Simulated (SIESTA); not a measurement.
SIESTA run on GaP (R3m, 2 atoms in the cell): relaxation of the atoms.

Computed with GGA PBE, numerical atomic orbitals TZP, PseudoDojo PBE standard norm-conserving potentials (rewritten from UPF to PSML) (SIESTA).

The change in words: one atom moved by 0.15 angstrom; MD.TypeOfRun: default → CG; MD.Steps: default → 40; MD.MaxForceTol: default → 0.02 eV/Ang. Reference geometry:
```
GaP
1.0
    0.00000     2.73318     2.73318
    2.73318     0.00000     2.73318
    2.73318     2.73318     0.00000
Ga P
1 1
Direct
  0.00000   0.00000   0.00000
  0.25000   0.25000   0.25000
```

Reference input (self-consistent single point, DFT, GGA PBE, numerical atomic orbitals TZP, PseudoDojo PBE standard norm-conserving potentials (rewritten from UPF to PSML)): XC.functional = GGA; XC.authors = PBE; potentials = PseudoDojo PBE standard; PAO.BasisSize = TZP; PAO.EnergyShift = 0.005 Ry; MeshCutoff = 350 Ry; kgrid.MonkhorstPack = 4 4 4; OccupationFunction = FD; ElectronicTemperature = 20 meV; MaxSCFIterations = 150; SCF.Mixer.Method = Pulay; SCF.Mixer.Weight = 0.2. This run's input differs from it in these lines:

```diff
@@ -18,3 +18,3 @@
 %block AtomicCoordinatesAndAtomicSpecies
-     0.000000000    0.000000000    0.000000000  1
+     0.022405386    0.022405386    0.022405386  1
      0.353553405    0.353553405    0.353553405  2
@@ -41,2 +41,5 @@
 Diag.ParallelOverK           true
+MD.TypeOfRun                 CG
+MD.Steps                     40
+MD.MaxForceTol               0.02 eV/Ang
 WriteForces                  true
```

Log, with long lists cut:

```
        iscf     Eharris(eV)        E_KS(eV)     FreeEng(eV)     dDmax    Ef(eV) dHmax(eV)
   scf:    1    -2265.947607    -2268.929308    -2268.929308  1.612986 -4.125138  3.797975
   scf:    2    -2269.418672    -2269.192083    -2269.192083  0.045675 -4.015760  2.390107
   scf:    3    -2269.390416    -2269.327506    -2269.327506  0.069882 -4.111333  0.286541
   scf:    4    -2269.331521    -2269.329749    -2269.329749  0.025969 -4.169798  0.023247
   scf:    5    -2269.329579    -2269.329678    -2269.329678  0.004006 -4.137805  0.028505
   [... 2 lines left out ...]
   scf:    8    -2269.329785    -2269.329785    -2269.329785  0.000254 -4.165424  0.000907
   scf:    9    -2269.329785    -2269.329785    -2269.329785  0.000035 -4.165994  0.000110
   scf:   10    -2269.329785    -2269.329785    -2269.329785  0.000023 -4.166007  0.000021
   scf:   11    -2269.329785    -2269.329785    -2269.329785  0.000003 -4.165964  0.000046
SCF Convergence by DM+H criterion
max |DM_out - DM_in|         :     0.0000029748
max |H_out - H_in|      (eV) :     0.0000457819
SCF cycle converged after 11 iterations

Using DM_out to compute the final energy and forces

siesta: E_KS(eV) =            -2269.3298

siesta: E_KS - E_eggbox =     -2269.3298

siesta: Atomic forces (eV/Ang):
     1   -1.190044   -1.190044   -1.190044
     2    1.190244    1.190244    1.190244
   Tot    0.000200    0.000200    0.000200
   Max    1.190244
   Res    1.190144    sqrt( Sum f_i^2 / 3N )
   Max    1.190244    constrained

Stress tensor Voigt[x,y,z,yz,xz,xy] (kbar):      -39.70      -39.70      -39.70      -36.04      -36.04      -36.04
(Free)E + p*V (eV/cell)    -2268.3179
Target enthalpy (eV/cell)    -2269.3298

                        Begin CG opt. move =      1

   [... lines left out ...]
outcell: Cell volume (Ang**3)        :     40.8350
        iscf     Eharris(eV)        E_KS(eV)     FreeEng(eV)     dDmax    Ef(eV) dHmax(eV)
siesta: FreeEng =     -2269.472122
   [... lines left out ...]
siesta:    -0.018512   -0.000346   -0.000346
siesta:    -0.000346   -0.018512   -0.000346
siesta:    -0.000346   -0.000346   -0.018512

siesta: Cell volume =         40.834977 Ang**3

siesta: Pressure (static):
siesta:                Solid            Molecule  Units
siesta:           0.00020162          0.00020101  Ry/Bohr**3
siesta:           0.01851172          0.01845622  eV/Ang**3
siesta:          29.65904703         29.57012606  kBar
```

The run converged. 

Summary of the result:
* **Free energy E − TS**: -2269.4721 eV
* **Top of the valence band (on the code's own zero)**: -4.93 eV
* **Gap on the k-point mesh**: 1.59 eV
* **Pressure**: 2.97 GPa
* **Largest force (vector length)**: 0.003 eV/Å
* **Relaxation steps**: 2

The starting cell has typed, rounded lattice constants, without a prior relaxation at this level. Its lattice was rescaled by up to half a per cent. For this run, on top of that: one atom moved by 0.15 angstrom. Values carry the incompleteness of an atom-centred basis.

Cost on one core of a shared machine: roughly 2 min.
